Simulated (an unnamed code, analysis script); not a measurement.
# Stoner picture of LaCrAsO

Wanted: E(M), the field that holds each moment, and the spin susceptibility of LaCrAsO.

Program: the unnamed code. Level of theory: PBE, PAW set soft_2. Results are calculated unless marked as measured.

In doubt: warnings of the run leave room for a lower electronic state (step 2), so energies may not be the lowest and differences between runs may mislead.

## Step 1: Set-up

It takes space group P4/nmm (No. 129, tetragonal). The conventional cell has a = 4.041 Å, b = 4.041 Å, c = 8.986 Å, α = 90.00°, β = 90.00°, γ = 90.00°. La has 4 O at 2.36 Å nearest. Nearest to Cr lie 4 As at 2.49 Å. Nearest to As lie 4 Cr at 2.49 Å. O has 4 La at 2.36 Å nearest. Farther neighbours and most contacts between anions are not listed.

Coordinates:

```cif
data_structure
_symmetry_space_group_name_H-M 'P4/nmm:1'
_symmetry_Int_Tables_number 129
_cell_length_a 4.0412
_cell_length_b 4.0412
_cell_length_c 8.9863
_cell_angle_alpha 90.000
_cell_angle_beta 90.000
_cell_angle_gamma 90.000
_cell_volume 146.76
loop_
_atom_site_label
_atom_site_type_symbol
_atom_site_symmetry_multiplicity
_atom_site_Wyckoff_symbol
_atom_site_fract_x
_atom_site_fract_y
_atom_site_fract_z
_atom_site_occupancy
La1 La 2 c 0.50000 0.00000 0.13650 1
Cr1 Cr 2 b 0.00000 0.00000 0.50000 1
As1 As 2 c 0.50000 0.00000 0.66250 1
O1 O 2 a 0.00000 0.00000 0.00000 1
```

The cell of this run holds 8 atoms, 2 of them with a starting moment; values «a cell» refer to the cell of the run in question.

## Step 2: Starting state

A collinear run comes first: it shows whether moments survive, and how large they are.

The input, input.yaml:

```yaml
crystal:
  lattice:
    - [4.0412, 0.0, 0.0]
    - [0.0, 4.0412, 0.0]
    - [0.0, 0.0, 8.9863]
  atoms:
    - { symbol: La, position: [0.5, 0.0, 0.1365] }
    - { symbol: La, position: [0.0, 0.5, 0.8635] }
    - { symbol: Cr, position: [0.0, 0.0, 0.5], spin: 2.5 }
    - { symbol: Cr, position: [0.5, 0.5, 0.5], spin: 2.5 }
    - { symbol: As, position: [0.5, 0.0, 0.6625] }
    - { symbol: As, position: [0.0, 0.5, 0.3375] }
    - { symbol: O, position: [0.0, 0.0, 0.0] }
    - { symbol: O, position: [0.5, 0.5, 0.0] }
magnetization:
  spin_polarized: true
kpoints:
  mp_grid: { grid: [8, 8, 4] }
hamiltonian:
  xc: pbe
scf:
  occupations: { method: fermi_dirac, width: 0.05 }
  max_iter: 120
  convergence: { dr2_threshold: 1.0e-08 }
output:
  write_density: true
  write_potential: true
  elf: true
  volumetric_format: npy
```

Command:

```sh
dft run input.yaml --threads 1 --pin off --max-ram 2560MiB --backend cpu --events-out ev --progress --plain --runs-dir out
```

Numbers of over 12 decimals in the logs are rounded to 6 here.

Log:

```text
Engine: dft, aarch64-unknown-linux-gnu
Pseudopotentials: kind: paw
Pseudopotential: La, paw, valence charge 11, recommended cutoff 420 eV (normal), La.paw
Pseudopotential: Cr, paw, valence charge 14, recommended cutoff 420 eV (normal), Cr.paw
Pseudopotential: As, paw, valence charge 15, recommended cutoff 420 eV (normal), As.paw
Pseudopotential: O, paw, valence charge 6, recommended cutoff 420 eV (normal), O.paw
Functional definition: PBE
  parameter kappa = 0.804
  parameter beta = 0.066725
  exchange = pbe_x(kappa = kappa, mu = beta*pi^2/3)
  correlation = pbe_c(beta = beta)
Crystal: 8 atoms, lattice volume = 146.758 Å³
Basis set: ecut = 420 eV, 2887 PW (Γ)
Bands: 59, of which v1, the nominal top of the filled ones, is band 46 counted from 1 (45 counted from 0)
Symmetry: 16 space group operations
Space group: P4/nmm (ITA 129), of the structure as read, at distance tolerance 5.3e-5 Å
Magnetic group: BNS 129.411 (UNI 1071), of the structure as read, at distance tolerance 5.3e-5 Å
k-points: 45 of 256
Non-local potential: La, projectors of the file, l = 0: 3, l = 1: 2, l = 2: 2, l = 3: 3
Non-local potential: Cr, projectors of the file, l = 0: 3, l = 1: 2, l = 2: 3, l = 3: 1
Non-local potential: As, projectors of the file, l = 0: 2, l = 1: 2, l = 2: 3, l = 3: 1
Non-local potential: O, projectors of the file, l = 0: 2, l = 1: 2, l = 2: 1
PAW form: soft (Blöchl's): semilocal exchange-correlation on the pseudo side does not see the compensation charge
PAW one-centre angular grid: La, 590 points (default); XC on 64 Gauss nodes
PAW one-centre angular grid: Cr, 590 points (default); XC on 64 Gauss nodes
PAW one-centre angular grid: As, 590 points (default); XC on 64 Gauss nodes
PAW one-centre angular grid: O, 110 points (default); XC on 64 Gauss nodes
Initial density: superposition of atomic densities (chi_scale 0.1, normalization cell, long waves 39 % of neutral atoms (reshape's long-wave potential 1.39 eV rms, cloud 2.73 Å wide))
Starting moments: Σ|m| = 5 μB on 2 of 8 sites
Initial wavefunctions: pseudopotential atomic-orbital guess
Functional: x = pbe(κ = 0.804, μ = 0.219515), c = pbe(β = 0.066725)
SCF iter   1: F=—  HF=-30116.783257 eV  |F-HF|=—  |Δ(HF+E_count)|=         —  Δρ=5.24e-2 (↑5.10e-2 ↓5.24e-2)  dr2=4.04e1  dr2_m=1.96e-1  M=3.939 μB ∫|m|=4.264 μB  β_m=0.30  ethr=3.10e-3  ⟨swp⟩=6.3  Hψ=20350  notcnv=0  defer=4
Mixer restart at iter 1: flushing history
preconditioner: auto → Kerker (q_TF=auto, 2.524 Å⁻¹)  [metal: Δε(μ)=0.007 eV  Ē_g=9.169 eV  σ=0.050 eV  W_gap=0.03  n_scr=38 (ndim 8)  ℏωp=22.1 eV  f_vac=0.000  D(μ)=7.40/eV (n_scr^D=56)]
spin=Collinear: Kerker preconditioning applied to the charge; magnetization (m = ρ↑ − ρ↓) channel mixes plain (no charge-response kernel on spin).
SCF iter   2: F=—  HF=-30114.045488 eV  |F-HF|=—  |Δ(HF+E_count)|=    2.74e0  Δρ=2.07e-2 (↑1.66e-2 ↓2.07e-2)  dr2=9.83e0  dr2_m=5.62e-2  M=4.326 μB ∫|m|=4.705 μB  β_m=0.34  ethr=3.10e-3  ⟨swp⟩=3.5  Hψ=9769  notcnv=0  defer=414
SCF iter   3: F=—  HF=-30113.321741 eV  |F-HF|=—  |Δ(HF+E_count)|=   7.24e-1  Δρ=1.46e-2 (↑1.29e-2 ↓1.46e-2)  dr2=7.41e0  dr2_m=5.54e-2  M=4.460 μB ∫|m|=4.928 μB  β_m=0.44  ethr=3.10e-3  ⟨swp⟩=2.1  Hψ=6781  notcnv=0  defer=462
SCF iter   4: F=—  HF=-30112.373350 eV  |F-HF|=—  |Δ(HF+E_count)|=   9.48e-1  Δρ=6.40e-3 (↑6.16e-3 ↓6.40e-3)  dr2=2.61e0  dr2_m=1.45e-3  M=4.542 μB ∫|m|=5.151 μB  β_m=0.49  ethr=3.10e-3  ⟨swp⟩=3.4  Hψ=8163  notcnv=0  defer=465
SCF iter   5: F=—  HF=-30112.056532 eV  |F-HF|=—  |Δ(HF+E_count)|=   3.17e-1  Δρ=5.52e-3 (↑5.52e-3 ↓5.52e-3)  dr2=8.91e-1  dr2_m=5.61e-3  M=4.699 μB ∫|m|=5.375 μB  β_m=0.65  ethr=2.84e-3  ⟨swp⟩=3.2  Hψ=8046  notcnv=0  defer=458
SCF iter   6: F=—  HF=-30111.935324 eV  |F-HF|=—  |Δ(HF+E_count)|=   1.21e-1  Δρ=3.56e-3 (↑3.56e-3 ↓2.62e-3)  dr2=1.48e-1  dr2_m=4.62e-3  M=4.730 μB ∫|m|=5.360 μB  β_m=0.77  ethr=9.69e-4  ⟨swp⟩=4.1  Hψ=7848  notcnv=0  defer=461
SCF iter   7: F=—  HF=-30111.905076 eV  |F-HF|=—  |Δ(HF+E_count)|=         —  Δρ=1.83e-3 (↑1.39e-3 ↓1.83e-3)  dr2=4.54e-2  dr2_m=4.80e-4  M=4.716 μB ∫|m|=5.326 μB  β_m=0.77  ethr=1.61e-4  ⟨swp⟩=3.8  Hψ=8858  notcnv=0  defer=452
Mixer restart at iter 7: flushing history
SCF iter   8: F=—  HF=-30111.905674 eV  |F-HF|=—  |Δ(HF+E_count)|=   5.98e-4  Δρ=1.22e-3 (↑1.21e-3 ↓1.22e-3)  dr2=2.12e-2  dr2_m=1.91e-4  M=4.701 μB ∫|m|=5.316 μB  β_m=0.72  ethr=4.93e-5  ⟨swp⟩=2.3  Hψ=9463  notcnv=0  defer=452
SCF iter   9: F=—  HF=-30111.903250 eV  |F-HF|=—  |Δ(HF+E_count)|=   2.42e-3  Δρ=6.66e-4 (↑6.09e-4 ↓6.66e-4)  dr2=1.75e-2  dr2_m=5.31e-6  M=4.704 μB ∫|m|=5.319 μB  β_m=0.82  ethr=2.30e-5  ⟨swp⟩=2.2  Hψ=9471  notcnv=0  defer=448
SCF iter  10: F=—  HF=-30111.899537 eV  |F-HF|=—  |Δ(HF+E_count)|=   3.71e-3  Δρ=5.73e-4 (↑5.73e-4 ↓4.84e-4)  dr2=3.04e-3  dr2_m=7.23e-6  M=4.693 μB ∫|m|=5.313 μB  β_m=0.85  ethr=1.90e-5  ⟨swp⟩=2.4  Hψ=7526  notcnv=0  defer=448
SCF iter  11: F=—  HF=-30111.900322 eV  |F-HF|=—  |Δ(HF+E_count)|=   7.85e-4  Δρ=6.02e-4 (↑6.02e-4 ↓2.08e-4)  dr2=9.26e-4  dr2_m=1.67e-4  M=4.710 μB ∫|m|=5.326 μB  β_m=0.75  ethr=3.31e-6  ⟨swp⟩=2.2  Hψ=10402  notcnv=0  defer=437
SCF iter  12: F=—  HF=-30111.899970 eV  |F-HF|=—  |Δ(HF+E_count)|=   3.53e-4  Δρ=1.45e-4 (↑1.45e-4 ↓9.13e-5)  dr2=1.70e-4  dr2_m=2.15e-6  M=4.704 μB ∫|m|=5.320 μB  β_m=0.78  ethr=1.01e-6  ⟨swp⟩=2.5  Hψ=9496  notcnv=0  defer=436
SCF iter  13: F=—  HF=-30111.899933 eV  |F-HF|=—  |Δ(HF+E_count)|=   3.65e-5  Δρ=1.52e-4 (↑1.52e-4 ↓7.85e-5)  dr2=5.81e-5  dr2_m=3.32e-6  M=4.707 μB ∫|m|=5.322 μB  β_m=0.64  ethr=1.85e-7  ⟨swp⟩=2.5  Hψ=9719  notcnv=0  defer=436
SCF iter  14: F=—  HF=-30111.899941 eV  |F-HF|=—  |Δ(HF+E_count)|=   8.26e-6  Δρ=5.10e-5 (↑5.10e-5 ↓2.01e-5)  dr2=1.05e-5  dr2_m=5.63e-7  M=4.706 μB ∫|m|=5.322 μB  β_m=0.82  ethr=6.32e-8  ⟨swp⟩=2.0  Hψ=8783  notcnv=0  defer=435
SCF iter  15: F=—  HF=-30111.899944 eV  |F-HF|=—  |Δ(HF+E_count)|=   2.78e-6  Δρ=9.20e-6 (↑9.20e-6 ↓7.64e-6)  dr2=8.35e-7  dr2_m=2.90e-9  M=4.706 μB ∫|m|=5.322 μB  β_m=0.91  ethr=1.14e-8  ⟨swp⟩=2.0  Hψ=6213  notcnv=0  defer=435
SCF iter  16: F=—  HF=-30111.899944 eV  |F-HF|=—  |Δ(HF+E_count)|=   1.29e-7  Δρ=4.55e-6 (↑4.55e-6 ↓2.34e-6)  dr2=6.57e-8  dr2_m=6.40e-9  M=4.706 μB ∫|m|=5.322 μB  β_m=0.96  ethr=9.07e-10  ⟨swp⟩=2.0  Hψ=8953  notcnv=0  defer=435
SCF iter  17: F=-30111.899944 eV  HF=-30111.899944 eV  |F-HF|=8.29e-9  |Δ(HF+E_count)|=   1.69e-8  Δρ=1.43e-6 (↑1.43e-6 ↓9.93e-7)  dr2=9.17e-9  dr2_m=2.41e-10  M=4.706 μB ∫|m|=5.322 μB  ethr=1.09e-11  ⟨swp⟩=11.0  Hψ=24913  notcnv=0
SCF 1 converged in 17 iterations: F = -30111.899944 eV  dr2 = 9.17e-9
  greatest PAW one-centre occupation: 1.000 electrons in one spin orbital (limit 2), on the Cr atom at site 3 (counted from 0), in its partial waves of l = 0
WARN: an SCF from antiferromagnetic starting moments (0.00, 0.00, -2.50, 2.50, 0.00, 0.00, 0.00, 0.00 Bohr magnetons, atom by atom) was not made, by what the run has read of turns of its moments that order reads lower: the deck asks for what bars it, or types moments that do (magnetization.spin_polarized, in the input reference, names some of the keys), or the run goes by scf.lower_state_search: light, the default, which as a rule tries one only behind a close that has lost an order of both signs, or on which an open d or half-filled 4f shell of a PAW file has lost a moment that was set nearer to Hund's than to what is left; [rest of the remark cut]
SCF converged after 17 iterations
Magnetization: 4.7059 μB (48.3529 up, 43.6471 down)
Absolute magnetization: 5.3215 μB (∫|ρ↑−ρ↓|, with the PAW one-centre terms)
Spin contamination: 0.1668 ħ² per cell (⟨S²⟩ above its minimum at these occupations)
Per-site moments (μB) at R_I (Å): [(-0.00260047, 0.975058), (-0.00260047, 0.975058), (2.190811, 1.028377), (2.190811, 1.028377), (-0.082928, 1.028377), (-0.082928, 1.028377), (0.000710534, 0.975058), (0.000710534, 0.975058)]
Free energy (F): -30111.899944 eV
Harris-Foulkes:  -30111.899944 eV  (|F-HF|=8.29e-9)
Internal energy: -30111.868525 eV  (E = F + TS)
E sigma→0 (E₀):  -30111.884235 eV
Entropy (-TS):   -0.031419 eV (-3.927 meV/atom)
Fermi energy:    12.509644 eV
--- Per-component energies (eV) ---
  E_band       = -885.746222
  E_kinetic    = 1631.491063
  E_local      = -9418.642578  (includes V_loc(G=0)·N_el)
  E_nonlocal   = -887.720663
  E_hartree    = 4506.775945
  E_xc         = -865.648131
  E_vxc        = -1000.388492  (∫ρ·V_xc dr)
  E_paw        = -17216.910517  (= ΣΔE_a)
  E_vpaw       = -224.045671  (= ΣTr[D̂ρ^β])
  E_aug_tail   = 0.005516  (compensation charges beyond the density's cutoff)
  E_ewald      = -7861.219160
  E_smearing   = -0.031419  (= −TS)
  E_closure    = -0.000000  (closes the sum)
  Σ components = -30111.899944   (vs F -30111.899944, Δ=0.00e0)
--- Band table (eV; the first three rows and the last of 90) ---
  k-point 0 ↑: bands = [... 42 lower, 10.2837, 11.3178, 11.5239, 12.4437, 12.5016, 12.5016, 12.8008, 13.6094, ... 9 higher]
  k-point 1 ↑: bands = [... 42 lower, 10.2922, 11.3589, 11.5963, 12.4431, 12.5058, 12.5058, 12.5728, 13.6094, ... 9 higher]
  k-point 2 ↑: bands = [... 42 lower, 10.3446, 11.4024, 11.7131, 12.3172, 12.4425, 12.5104, 12.5104, 13.6094, ... 9 higher]
  k-point 44 ↓: bands = [... 42 lower, 11.7987, 11.7987, 12.2652, 12.2652, 13.8295, 13.8295, 14.2380, 14.2380, ... 9 higher]
```

Wall time 1.9 min (1 thread of Arm Neoverse V1, shared host); peak memory 0.83 GiB.

Spin moment in the atom's sphere by atom:

```csv
atom,spin moment in the atom's sphere (μB)
La1,0.00
La2,0.00
Cr3,2.19
Cr4,2.19
As5,-0.08
As6,-0.08
O7,0.00
O8,0.00
```

Tables count atoms from 1; parts of the log count from 0.

The run ends ferromagnetic, with a net moment of 4.71 μB a cell. Only this order was typed.

Spin density in the ac plane at fractional y = 0.000, with atoms of La and Cr and As and O within 0.2 Å of it.

Values in e/Å³, 24 rows by 14 columns, each cell a mean:
```
0.0 0.0 0.0 0.0 0.0 0.0 0.0 0.0 0.0 0.0 0.0 0.0 0.0 0.0
0.0 0.0 0.0 0.0 0.0 0.0 0.0 0.0 0.0 0.0 0.0 0.0 0.0 0.0
0.0 0.0 0.0 0.0 0.0 0.0 0.0 0.0 0.0 0.0 0.0 0.0 0.0 0.0
0.0 0.0 0.0 0.0 0.0 0.0 0.0 0.0 0.0 0.0 0.0 0.0 0.0 0.0
0.0 0.0 0.0 0.0 0.0 0.0 0.0 0.0 0.0 0.0 0.0 0.0 0.0 0.0
0.0 0.0 0.0 0.0 0.0 0.0 0.0 0.0 0.0 0.0 0.0 0.0 0.0 0.0
0.0 0.0 0.0 0.0 0.0 0.0 0.0 0.0 0.0 0.0 0.0 0.0 0.0 0.0
0.0 0.0 0.0 0.0 0.0 0.0 0.0 0.0 0.0 0.0 0.0 0.0 0.0 0.0
0.1 0.1 0.0 0.0 0.0 0.0 0.0 0.0 0.0 0.0 0.0 0.0 0.0 0.1
0.3 0.2 0.1 0.0 0.0 0.0 0.0 0.0 0.0 0.0 0.0 0.1 0.2 0.3
1.4 0.9 0.3 0.1 0.0 0.0 0.0 0.0 0.0 0.0 0.1 0.2 0.5 1.1
3.0 1.9 0.6 0.2 0.0 0.0 0.0 0.0 0.0 0.0 0.1 0.3 1.0 2.2
2.2 1.4 0.5 0.2 0.0 0.0 0.0 0.0 0.0 0.0 0.1 0.2 0.8 1.7
0.7 0.5 0.2 0.1 0.0 0.0 0.0 0.0 0.0 0.0 0.0 0.1 0.3 0.6
0.1 0.1 0.1 0.0 0.0 0.0 0.0 0.0 0.0 0.0 0.0 0.0 0.1 0.1
0.0 0.0 0.0 0.0 0.0 0.0 0.0 0.0 0.0 0.0 0.0 0.0 0.0 0.0
0.0 0.0 0.0 0.0 0.0 0.0 0.0 0.0 0.0 0.0 0.0 0.0 0.0 0.0
0.0 0.0 0.0 0.0 0.0 0.0 0.0 0.0 0.0 0.0 0.0 0.0 0.0 0.0
0.0 0.0 0.0 0.0 0.0 0.0 0.0 0.0 0.0 0.0 0.0 0.0 0.0 0.0
0.0 0.0 0.0 0.0 0.0 0.0 0.0 0.0 0.0 0.0 0.0 0.0 0.0 0.0
0.0 0.0 0.0 0.0 0.0 0.0 0.0 0.0 0.0 0.0 0.0 0.0 0.0 0.0
0.0 0.0 0.0 0.0 0.0 0.0 0.0 0.0 0.0 0.0 0.0 0.0 0.0 0.0
0.0 0.0 0.0 0.0 0.0 0.0 0.0 0.0 0.0 0.0 0.0 0.0 0.0 0.0
0.0 0.0 0.0 0.0 0.0 0.0 0.0 0.0 0.0 0.0 0.0 0.0 0.0 0.0
```
Columns run along a (4.0 Å), rows up along c (9.0 Å). Atoms in or near the plane, at fractional coordinates: La at (0.50, 0.14), Cr at (0.00, 0.50), As at (0.50, 0.66), O at (0.00, 0.00).

Valence density in the ac plane at fractional y = 0.000, with atoms of La and Cr and As and O within 0.2 Å of it. It is the smooth field of the valence electrons, not physical close to the nuclei.

Ten steps, logarithmic in the rise over the least value, from '_' (0 e/Å³) to '@' (27 e/Å³), each cell a mean:
```
**++--..____________..::==**
==--::..______________..::--
....____________________....
____________________________
____________......__________
________..::::--::....______
______..::==**##++--....____
____....--**@@@@%%++::..____
__......--++%%@@##++::......
--::....::--++++==--::..::--
##**--::....::::::....::++**
@@%%++::..............--**%%
%%##==::____________..::**%%
++==::..______________..--==
....____________________....
____________________________
____________________________
________....::::::..________
______..::----------..______
______..--==========::..____
____..::--==----====--..____
::::..::--========--::::::::
++==--::::----------::::--++
##**==::......::......::++**
```
Columns run along a (4.0 Å), rows up along c (9.0 Å). Atoms in or near the plane, at fractional coordinates: La at (0.50, 0.14), Cr at (0.00, 0.50), As at (0.50, 0.66), O at (0.00, 0.00).

ELF in the ac plane at fractional y = 0.000, with atoms of La and Cr and As and O within 0.2 Å of it. It is the smooth field of the valence electrons, not physical close to the nuclei.

Ten even steps from '0' (0.02) to '9' (0.93), each cell a mean:
```
67861000003787
88741000002578
55310000000245
11001344421001
00125788774200
01367777777520
12577654577642
13566412257642
11466421256631
32246654566322
86324566653247
99522445431279
98411233221268
54211222211124
11111111111111
11111000011111
11100011100011
00002566641000
00037888886200
00158842588400
31158710378312
76337854686246
88634799873388
37851266422686
```
Columns run along a (4.0 Å), rows up along c (9.0 Å). Atoms in or near the plane, at fractional coordinates: La at (0.50, 0.14), Cr at (0.00, 0.50), As at (0.50, 0.66), O at (0.00, 0.00).

## Step 3: The same state on a denser mesh

Levels at the Fermi energy are partly filled, so moments and energy differences can hang on the k-mesh, and the state is solved again on a denser one.

The input, input.yaml:

```yaml
crystal:
  lattice:
    - [4.0412, 0.0, 0.0]
    - [0.0, 4.0412, 0.0]
    - [0.0, 0.0, 8.9863]
  atoms:
    - { symbol: La, position: [0.5, 0.0, 0.1365] }
    - { symbol: La, position: [0.0, 0.5, 0.8635] }
    - { symbol: Cr, position: [0.0, 0.0, 0.5], spin: 2.19 }
    - { symbol: Cr, position: [0.5, 0.5, 0.5], spin: 2.19 }
    - { symbol: As, position: [0.5, 0.0, 0.6625] }
    - { symbol: As, position: [0.0, 0.5, 0.3375] }
    - { symbol: O, position: [0.0, 0.0, 0.0] }
    - { symbol: O, position: [0.5, 0.5, 0.0] }
magnetization:
  spin_polarized: true
kpoints:
  mp_grid: { grid: [10, 10, 5] }
hamiltonian:
  xc: pbe
scf:
  occupations: { method: fermi_dirac, width: 0.05 }
  max_iter: 120
  convergence: { dr2_threshold: 1.0e-08 }
basis:
  ecutwfc: 420.0
checkpoint:
  read: start
  write: ck
  compress: false
  write_wavefunctions: false
  write_every: 100000
```

Command:

```sh
dft run input.yaml --threads 2 --pin off --max-ram 5120MiB --backend cpu --events-out ev --progress --plain --runs-dir out
```

Log:

```text
[...]
Per-site moments (μB) at R_I (Å): [(-0.00254049, 0.975058), (-0.00254049, 0.975058), (2.197722, 1.028377), (2.197722, 1.028377), (-0.083002, 1.028377), (-0.083002, 1.028377), (0.000821499, 0.975058), (0.000821499, 0.975058)]
Free energy (F): -30111.902354 eV
[...]
Internal energy: -30111.874948 eV  (E = F + TS)
E sigma→0 (E₀):  -30111.888651 eV
Entropy (-TS):   -0.027406 eV (-3.426 meV/atom)
Fermi energy:    12.497907 eV
[...]
[key lines of the parts left out:]
SCF converged after 8 iterations
Magnetization: 4.7216 μB (48.3608 up, 43.6392 down)
```

Wall time 39 s (2 threads); peak memory 0.96 GiB.

Spin moment in the atom's sphere by atom:

```csv
atom,spin moment in the atom's sphere (μB)
La1,0.00
La2,0.00
Cr3,2.20
Cr4,2.20
As5,-0.08
As6,-0.08
O7,0.00
O8,0.00
```

The run ends ferromagnetic, with a net moment of 4.72 μB a cell, against 4.71 μB on the first mesh.

## Step 4: Without spin

The state without spin is the zero of E(M).

input.yaml, the sections that differ from step 3:

```yaml
crystal:
  lattice:
    - [4.0412, 0.0, 0.0]
    - [0.0, 4.0412, 0.0]
    - [0.0, 0.0, 8.9863]
  atoms:
    - { symbol: La, position: [0.5, 0.0, 0.1365] }
    - { symbol: La, position: [0.0, 0.5, 0.8635] }
    - { symbol: Cr, position: [0.0, 0.0, 0.5] }
    - { symbol: Cr, position: [0.5, 0.5, 0.5] }
    - { symbol: As, position: [0.5, 0.0, 0.6625] }
    - { symbol: As, position: [0.0, 0.5, 0.3375] }
    - { symbol: O, position: [0.0, 0.0, 0.0] }
    - { symbol: O, position: [0.5, 0.5, 0.0] }
# kpoints, hamiltonian, scf, basis: as in step 3
# magnetization: removed
# checkpoint: removed
```

Command:

```sh
dft run input.yaml --threads 1 --pin off --max-ram 2560MiB --backend cpu --events-out ev --progress --plain --runs-dir out
```

Log:

```text
[...]
Crystal: 8 atoms, lattice volume = 146.758 Å³
Basis set: ecut = 420 eV, 2887 PW (Γ)
Bands: 54, of which v1, the nominal top of the filled ones, is band 46 counted from 1 (45 counted from 0)
Symmetry: 16 space group operations
[...]
k-points: 63 of 500
[...]
SCF iter   1: F=—  HF=-30111.351005 eV  |F-HF|=—  |Δ(HF+E_count)|=         —  Δρ=6.82e-3  dr2=5.29e-2  ethr=1.77e-3  ⟨swp⟩=6.7  Hψ=12893  notcnv=0
[...]
SCF iter  11: F=-30111.346867 eV  HF=-30111.346867 eV  |F-HF|=7.60e-10  |Δ(HF+E_count)|=   7.42e-9  Δρ=1.16e-6  dr2=3.19e-9  ethr=1.09e-11  ⟨swp⟩=3.0  Hψ=9126  notcnv=0
SCF 1 converged in 11 iterations: F = -30111.346867 eV  dr2 = 3.19e-9
[...]
SCF converged after 11 iterations
Free energy (F): -30111.346867 eV
[...]
Internal energy: -30111.266899 eV  (E = F + TS)
E sigma→0 (E₀):  -30111.306883 eV
Entropy (-TS):   -0.079968 eV (-9.996 meV/atom)
Fermi energy:    12.250428 eV
[...]
```

Elapsed: 38 s, on 1 thread; peak memory 0.64 GiB.

The free collinear run lies 555 meV below it.

(Continued in part 2 of 2.)

[Logs and program files are shortened in this print: banners, set-up blocks, solver, clock and traceback lines can be left out without a mark of their own.]

[Logs are printed without paths, hosts, clocks, repeated set-up lines and the standing remarks that a program may print on its own settings, such as how far it seeks lower states.]

[Hosts, paths, dates, database ids (printed as entryN), source tags and the programs' standing remarks are cut or masked in the printed files.]
